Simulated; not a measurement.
# GaF (built on the sites of a database entry of TlF): following an unstable mode, part 2 of 2

Which phase does GaF (built on the sites of a database entry of TlF) fall into along its unstable mode, and how much energy does it gain?

DFT LDA, scalar-relativistic, plane waves, PAW.

So far, highest frequency on the path or at a solved wavevector (cm⁻¹): step 2 (the dispersion) 234. Also lowest frequency on the path (cm⁻¹): step 2 -218.

The structure was built from a prototype and need not be the compound's stable phase.

## Step 6: Relaxing from the distorted cell

Starting from the lowest point found, all atoms and the cell are let go, so that strain and other modes of the same symmetry can join in.

Input file input.yaml:

```yaml
crystal:
  lattice:
    - [-1.7835583772, 1.7835583772, 2.5229296569]
    - [1.7835583772, -1.7835583772, 2.5229296569]
    - [3.5671167544, 3.5671167544, 0.0]
  atoms:
    - { symbol: Ga, position: [0.5, 0.5, 0.5000304242] }
    - { symbol: Ga, position: [0.0, 0.0, -3.04242e-05] }
    - { symbol: F, position: [1.0, 1.0, 0.6189375336] }
    - { symbol: F, position: [0.5, 0.5, -0.1189375336] }
kpoints:
  mp_grid: { grid: [8, 8, 6] }
hamiltonian:
  xc: lda
scf:
  occupations: { method: fixed }
output:
  forces: true
  stress: true
  eigenvalues: true
relax:
  adjacent_minimum: "off"
  f_tol: 0.002
  max_steps: 120
  cell: { stress_tol: 0.03 }
```

Launch:

```bash
$ dft run input.yaml --threads 4 --pin off --max-ram 7168MiB --backend cpu --events-out ev --progress --plain --runs-dir out
```

Numbers of over 12 decimals in the logs are rounded to 6 here.

What it wrote:

```text
[...]
Crystal: 4 atoms, lattice volume = 64.205 Å³
Basis set: ecut = 420 eV, 1245 PW (Γ)
Bands: 24, of which v1, the nominal top of the filled ones, is band 20 counted from 1 (19 counted from 0)
Symmetry: 8 space group operations
[...]
k-points: 84 of 384
[...]
SCF iter   1: F=—  HF=-9001.643159 eV  |F-HF|=—  |Δ(HF+E_count)|=         —  Δρ=1.68e-2  dr2=1.31e-1  ethr=1.77e-3  ⟨swp⟩=4.4  Hψ=6815  notcnv=0  defer=109
[...]
SCF iter   7: F=-9001.608476 eV  HF=-9001.608476 eV  |F-HF|=7.05e-9  |Δ(HF+E_count)|=   7.76e-9  Δρ=8.28e-6  dr2=5.04e-8  ethr=2.50e-10  ⟨swp⟩=6.7  Hψ=9238  notcnv=0
SCF 1 converged in 7 iterations: F = -9001.608476 eV  dr2 = 5.04e-8
[...]
relax step   1: F+E_penalty+E_count = -9001.60847554 eV  Δ(F+E_penalty+E_count) = +0.000e0 eV  max|allowed force component| = 6.345e-1 eV/Å  Δτ_max = 0.0000 Å  P = +1.805 GPa  Ω = 64.205 Å³  (7 SCF iters, dr2 threshold 1.00e-7 eV, accepted)
Crystal: 4 atoms, lattice volume = 62.644 Å³
Basis set: ecut = 420 eV, 1237 PW (Γ)
[...]
SCF iter   1: F=—  HF=-9002.165878 eV  |F-HF|=—  |Δ(HF+E_count)|=         —  Δρ=5.02e-2  dr2=1.47e0  ethr=3.10e-3  ⟨swp⟩=4.9  Hψ=7173  notcnv=0  defer=149
[...]
SCF iter   8: F=-9001.665770 eV  HF=-9001.665770 eV  |F-HF|=1.11e-8  |Δ(HF+E_count)|=   1.45e-8  Δρ=6.98e-6  dr2=1.29e-8  ethr=1.00e-9  ⟨swp⟩=7.6  Hψ=10188  notcnv=0
SCF 2 converged in 8 iterations: F = -9001.665770 eV  dr2 = 1.29e-8
relax step   2: F+E_penalty+E_count = -9001.66576954 eV  Δ(F+E_penalty+E_count) = -5.729e-2 eV  max|allowed force component| = 3.571e-1 eV/Å  Δτ_max = 0.1951 Å  P = -2.192 GPa  Ω = 62.644 Å³  energy of the carried Pulay correction = +5.424e-3 eV  (8 SCF iters, dr2 threshold 4.00e-7 eV, accepted)
Crystal: 4 atoms, lattice volume = 62.772 Å³
iter 1 solved again at ethr=7.78e-4 eV; its pass at ethr=3.10e-3 eV (dr2=3.11e-1 eV) is discarded
[...]
SCF iter   7: F=-9001.743196 eV  HF=-9001.743196 eV  |F-HF|=1.30e-8  |Δ(HF+E_count)|=   1.52e-7  Δρ=2.53e-5  dr2=1.19e-7  ethr=1.00e-9  ⟨swp⟩=6.1  Hψ=12250  notcnv=0
SCF 3 converged in 7 iterations: F = -9001.743196 eV  dr2 = 1.19e-7
relax step   3: F+E_penalty+E_count = -9001.74319551 eV  Δ(F+E_penalty+E_count) = -7.743e-2 eV  max|allowed force component| = 2.609e-1 eV/Å  Δτ_max = 0.0910 Å  P = +0.129 GPa  Ω = 62.772 Å³  energy of the carried Pulay correction = +4.976e-3 eV  (7 SCF iters, dr2 threshold 4.00e-7 eV, accepted)
[... from here on, the SCF cycles and remarks between the steps are left out ...]
relax step   4: F+E_penalty+E_count = -9001.78219020 eV  Δ(F+E_penalty+E_count) = -3.899e-2 eV  max|allowed force component| = 2.039e-1 eV/Å  Δτ_max = 0.0093 Å  P = +0.511 GPa  Ω = 61.052 Å³  energy of the carried Pulay correction = +1.110e-2 eV  (6 SCF iters, dr2 threshold 4.00e-7 eV, accepted)
relax step   5: F+E_penalty+E_count = -9001.79378074 eV  Δ(F+E_penalty+E_count) = -1.159e-2 eV  max|allowed force component| = 5.313e-2 eV/Å  Δτ_max = 0.0340 Å  P = -1.662 GPa  Ω = 62.280 Å³  energy of the carried Pulay correction = +6.709e-3 eV  (6 SCF iters, dr2 threshold 4.00e-7 eV, accepted)
relax step   6: F+E_penalty+E_count = -9001.82176780 eV  Δ(F+E_penalty+E_count) = -2.799e-2 eV  max|allowed force component| = 1.364e-2 eV/Å  Δτ_max = 0.0378 Å  P = +0.328 GPa  Ω = 58.745 Å³  energy of the carried Pulay correction = +1.958e-2 eV  (7 SCF iters, dr2 threshold 4.00e-7 eV, accepted)
relax step   7: F+E_penalty+E_count = -9001.82035017 eV  Δ(F+E_penalty+E_count) = +1.418e-3 eV  max|allowed force component| = 1.341e-2 eV/Å  Δτ_max = 0.0015 Å  P = -0.088 GPa  Ω = 59.245 Å³  energy of the carried Pulay correction = +1.771e-2 eV  (5 SCF iters, dr2 threshold 3.36e-7 eV, accepted)
relax step   8: F+E_penalty+E_count = -9001.82044697 eV  Δ(F+E_penalty+E_count) = -9.679e-5 eV  max|allowed force component| = 1.072e-3 eV/Å  Δτ_max = 0.0025 Å  P = -0.001 GPa  Ω = 59.233 Å³  energy of the carried Pulay correction = +1.776e-2 eV  (6 SCF iters, dr2 threshold 2.06e-8 eV, accepted)
relax step   9: F+E_penalty+E_count = -9001.81999992 eV  Δ(F+E_penalty+E_count) = +4.470e-4 eV  max|allowed force component| = 3.277e-3 eV/Å  Δτ_max = 0.0000 Å  P = -0.087 GPa  Ω = 59.233 Å³  stress off target by 5.45e-1 GPa  SCF on the basis re-selected at this cell (its energy is not comparable with the rows above)  (7 SCF iters)
relax step  10: F+E_penalty+E_count = -9001.82306614 eV  Δ(F+E_penalty+E_count) = -3.066e-3 eV  max|allowed force component| = 1.300e-2 eV/Å  Δτ_max = 0.0069 Å  P = +0.091 GPa  Ω = 58.955 Å³  energy of the carried Pulay correction = +1.039e-3 eV  (5 SCF iters, dr2 threshold 4.00e-7 eV, accepted)
relax step  11: F+E_penalty+E_count = -9001.82262244 eV  Δ(F+E_penalty+E_count) = +4.437e-4 eV  max|allowed force component| = 1.071e-3 eV/Å  Δτ_max = 0.0027 Å  P = +0.008 GPa  Ω = 59.100 Å³  energy of the carried Pulay correction = +4.952e-4 eV  (5 SCF iters, dr2 threshold 3.88e-8 eV, accepted)
relax step  12: F+E_penalty+E_count = -9001.82253121 eV  Δ(F+E_penalty+E_count) = +9.124e-5 eV  max|allowed force component| = 1.199e-3 eV/Å  Δτ_max = 0.0000 Å  P = +0.002 GPa  Ω = 59.100 Å³  stress off target by 9.46e-2 GPa  SCF on the basis re-selected at this cell (its energy is not comparable with the rows above)  (6 SCF iters)
relax step  13: F+E_penalty+E_count = -9001.82216043 eV  Δ(F+E_penalty+E_count) = +3.708e-4 eV  max|allowed force component| = 4.484e-3 eV/Å  Δτ_max = 0.0028 Å  P = -0.067 GPa  Ω = 59.194 Å³  energy of the carried Pulay correction = -3.541e-4 eV  (6 SCF iters, dr2 threshold 2.24e-8 eV, rejected (line search))
relax step  14: F+E_penalty+E_count = -9001.82255219 eV  Δ(F+E_penalty+E_count) = -2.098e-5 eV  max|allowed force component| = 2.753e-4 eV/Å  Δτ_max = 0.0011 Å  P = +0.002 GPa  Ω = 59.106 Å³  energy of the carried Pulay correction = -2.186e-5 eV  (8 SCF iters, accepted)
[...]
SCF iter   5: F=-9001.822615 eV  HF=-9001.822615 eV  |F-HF|=1.82e-12  |Δ(HF+E_count)|=  1.64e-11  Δρ=2.46e-7  dr2=6.68e-12  ethr=1.00e-12  ⟨swp⟩=7.1  Hψ=10639  notcnv=0
SCF 15 converged in 5 iterations: F = -9001.822615 eV  dr2 = 6.68e-12
relax step  15: F+E_penalty+E_count = -9001.82261526 eV  Δ(F+E_penalty+E_count) = -6.307e-5 eV  max|allowed force component| = 2.613e-4 eV/Å  Δτ_max = 0.0000 Å  P = +0.002 GPa  Ω = 59.106 Å³  stress off target by 2.24e-2 GPa  SCF on the basis re-selected at this cell (its energy is not comparable with the rows above)  (5 SCF iters)
basis re-selected at this cell: Δ(F+E_penalty+E_count) = -6.307e-5 eV, ΔP = +0.001 GPa vs the last step (what re-selecting the basis moved, of the pressure what is left beyond the Pulay correction that the steps carried, after the strain that the cell walked since its last selection, with what the two solves' SCF thresholds leave and, on support functions, any second-order correction that the steps lacked; it is no m [...]
SCF converged after 5 iterations
Free energy (F): -9001.822615 eV
[...]
Internal energy: -9001.822615 eV  (E = F + TS)
E sigma→0 (E₀):  -9001.822615 eV
Fermi energy:    6.142865 eV
[...]
--- Forces (eV/Å), atoms counted from 1 ---
  atom   1  Ga    -0.00025120    -0.00025120     0.00000000
  atom   2  Ga     0.00025120     0.00025120    -0.00000000
  atom   3  F     -0.00026129    -0.00026129    -0.00000000
  atom   4  F      0.00026129     0.00026129     0.00000000
  max |Σ_I F_I| component: 5.42e-20 eV/Å
--- Stress (GPa, compression-positive) ---
        0.007246       0.015146      -0.000000
        0.015146       0.007246       0.000000
       -0.000000       0.000000      -0.007968
  P = ⅓ Tr σ = 0.0022 GPa (0.022 kbar)
--- Band table (eV; the first three rows and the last of 84) ---
  k-point 0: bands = [... 16 lower, 1.0686, 2.3449, 2.3449, 6.1429, 9.6454, 13.6682, 13.6682, 14.6450]
  k-point 1: bands = [... 16 lower, 1.2524, 2.3405, 2.3405, 5.7301, 9.9004, 13.5062, 13.5062, 14.7718]
  k-point 2: bands = [... 16 lower, 2.1859, 2.3309, 2.3309, 4.7234, 10.4481, 13.2508, 13.2508, 14.3070]
  k-point 83: bands = [... 16 lower, 1.7681, 1.7681, 5.9164, 5.9164, 8.3462, 8.3463, 11.8082, 11.8082]
--- Relaxed structure (12 steps of the walk, 11 accepted, 3 SCFs on fresh bases) ---
  F+E_penalty+E_count = -9001.82261526 eV   max|allowed force component| = 2.613e-4 eV/Å   (the final SCF, on the basis selected at the relaxed cell)
  cell:  # Å, volume = 59.1056 Å³
    - [-1.652567, 1.652567, 2.337088]
    - [1.652567, -1.652567, 2.337088]
    - [3.825905, 3.825905, 0]
  atoms:
    - { symbol: Ga, position: [0.5, 0.5, 0.484215] }
    - { symbol: Ga, position: [3.469446951953614e-18, -3.469446951953614e-18, 0.015785] }
    - { symbol: F, position: [1.0, 1.0, 0.635106] }
    - { symbol: F, position: [0.5, 0.5, -0.135106] }
```

It took 30 s on 4 threads of Arm Neoverse V1, shared host; peak memory 0.42 GiB; 1.9 min of CPU time.

Step by step:

| step | energy less that of the first step (eV) | largest force component (eV/Å) | pressure (GPa) | volume (Å³) |
| --- | --- | --- | --- | --- |
| 1 | 0.0000 | 0.6345 | 1.80 | 64.21 |
| 2 | -0.0573 | 0.3571 | -2.19 | 62.64 |
| 3 | -0.1347 | 0.2609 | 0.13 | 62.77 |
| 4 | -0.1737 | 0.2039 | 0.51 | 61.05 |
| 5 | -0.1853 | 0.0531 | -1.66 | 62.28 |
| 6 | -0.2133 | 0.0136 | 0.33 | 58.74 |
| 7 | -0.2119 | 0.0134 | -0.09 | 59.24 |
| 8 | -0.2120 | 0.0011 | 0.00 | 59.23 |
| 9* | -0.2115 | 0.0033 | -0.09 | 59.23 |
| 10 | -0.2146 | 0.0130 | 0.09 | 58.96 |
| 11 | -0.2141 | 0.0011 | 0.01 | 59.10 |
| 12* | -0.2141 | 0.0012 | 0.00 | 59.10 |
| 13 | -0.2137 | 0.0045 | -0.07 | 59.19 |
| 14 | -0.2141 | 0.0003 | 0.00 | 59.11 |
| 15* | -0.2141 | 0.0003 | 0.00 | 59.11 |

Relaxation steps marked * repeat the geometry before them on a plane-wave basis chosen anew for their cell, so energy and pressure can jump there. Relaxation step 13 was tried and not accepted.

The run keeps the 8 symmetry operations that it works with, so distortions that break them were not tested.

| cell as run | before | after | change |
| --- | --- | --- | --- |
| a (Å) | 3.568 | 3.305 | -7.4 % |
| b (Å) | 3.568 | 3.305 | -7.4 % |
| c (Å) | 5.045 | 5.411 | +7.3 % |
| γ (°) | 89.99 | 90.00 | +0.0 % |
| volume (Å³/atom) | 16.05 | 14.78 | -7.9 % |

The atoms that moved most (Å, as changes of fractional coordinates times the final cell):

| atom | dx | dy | dz | length |
| --- | --- | --- | --- | --- |
| F4 | -0.062 | -0.062 | 0.000 | 0.087 |
| F3 | 0.062 | 0.062 | 0.000 | 0.087 |
| Ga2 | 0.061 | 0.061 | 0.000 | 0.086 |
| Ga1 | -0.061 | -0.061 | 0.000 | 0.086 |

Final coordinates:

```xyz
4
Lattice="-1.6526 1.6526 2.3371 1.6526 -1.6526 2.3371 3.8259 3.8259 0.0000" Properties=species:S:1:pos:R:3 pbc="T T T"
Ga    1.8526    1.8526    2.3371
Ga    0.0604    0.0604    0.0000
F     2.4299    2.4299    4.6742
F    -0.5169   -0.5169    2.3371
```

Numbers from this step:

| Property | Result |
| --- | --- |
| pressure | 0.002175 GPa |
| gap on the k-mesh | 1.625 eV |
| volume per atom | 14.78 Å³ |

The distorted start has space group Cmme; the relaxation ends in P4/nmm.

## Step 7: The new phase in its own primitive cell

The relaxed structure is symmetrised, reduced to its primitive cell and relaxed tightly, as its phonons need.

input.yaml, the sections that differ from step 6:

```yaml
crystal:
  lattice:
    - [3.305137754, 0.0, 0.0]
    - [0.0, 3.305137754, 0.0]
    - [0.0, 0.0, 5.4106471224]
  atoms:
    - { symbol: Ga, position: [0.0, 0.5, 0.2342153999] }
    - { symbol: Ga, position: [0.5, 0.0, 0.7657846001] }
    - { symbol: F, position: [0.5, 0.0, 0.3851055442] }
    - { symbol: F, position: [0.0, 0.5, 0.6148944558] }
relax:
  adjacent_minimum: "off"
  f_tol: 0.001
  max_steps: 60
  cell: { stress_tol: 0.01 }
# kpoints, hamiltonian, scf, output: as in step 6
```

What it wrote:

```text
[...]
Crystal: 4 atoms, lattice volume = 59.106 Å³
Basis set: ecut = 420 eV, 1171 PW (Γ)
Bands: 24, of which v1, the nominal top of the filled ones, is band 20 counted from 1 (19 counted from 0)
Symmetry: 16 space group operations
[...]
k-points: 60 of 384
[...]
--- Relaxed structure (4 steps of the walk, 4 accepted, 2 SCFs on fresh bases) ---
[...]
cell:  # Å, volume = 59.1083 Å³
    - [3.304509, 0, 0.0]
    - [0, 3.304509, 0.0]
    - [0.0, 0.0, 5.412960]
  atoms:
    - { symbol: Ga, position: [0, 0.5, 0.234268] }
    - { symbol: Ga, position: [0.5, 0.0, 0.765732] }
    - { symbol: F, position: [0.5, 0.0, 0.385139] }
    - { symbol: F, position: [0, 0.5, 0.614861] }
[key lines of the parts left out:]
SCF converged after 5 iterations
Free energy (F): -9001.822585 eV
Fermi energy:    6.141910 eV
P = ⅓ Tr σ = 0.0004 GPa (0.004 kbar)
```

It took 7.6 s on 4 threads; peak memory 0.39 GiB; 28 s of CPU time.

Little changed from the start: no atom moved by 0.005 Å and no cell edge by 0.1 %.

Numbers from this step:

| Property | Result |
| --- | --- |
| pressure | 4.24e-4 GPa |
| gap on the k-mesh | 1.626 eV |
| direct gap on mesh | 2.151 eV |

The largest force component left is 0.30 meV/Å and the pressure is 0.000 GPa, within the tolerances set. The cell now holds 14.78 Å³/atom.

## Step 8: Summary of results

* unstable mode of the parent: q = (0, 0, -0.5), 218i cm⁻¹
* depth at the lowest point sampled: 126 meV/atom
* largest atomic shift at that point: 0.6 Å
* space group reached (within 0.01 Å): P4/nmm
* energy gained over the parent (first relaxation, on the mesh of the frozen mode): 179 meV/atom
* volume per atom, phase reached: 14.8 Å³
* gap on the k-mesh, phase reached: 1.63 eV

**Reading.** Along this mode the structure falls into P4/nmm, 179 meV/atom below the parent. At the parent's cell the well is 126.0 meV/atom deep on the steps tried, with its lowest point at a shift of 0.6 Å. That is the last step tried, so the steps alone don't bracket the bottom of the well. Relaxing atoms and cell changes the gain by +53.53 meV/atom against the lowest step (energies at zero smearing). The modes of the phase reached were not computed on this path. Each path keeps the symmetry of its pattern, so a lower phase may lie along a pattern not tried. The q mesh stands for a supercell only 7.1 Å across, so branches between the solved wavevectors are rough. The relaxed cell left the space group of the starting entry, even within 0.1 Å, so it may not be the phase that the entry, or a measurement on it, describes. The starting cell was built on a prototype and not taken from a measurement, so the phase need not exist.

[Logs are printed without paths, hosts, clocks, repeated set-up lines and the standing remarks that a program may print on its own settings, such as how far it seeks lower states.]

[Hosts, paths, dates, database ids (printed as entryN), source tags and the programs' standing remarks are cut or masked in the printed files.]
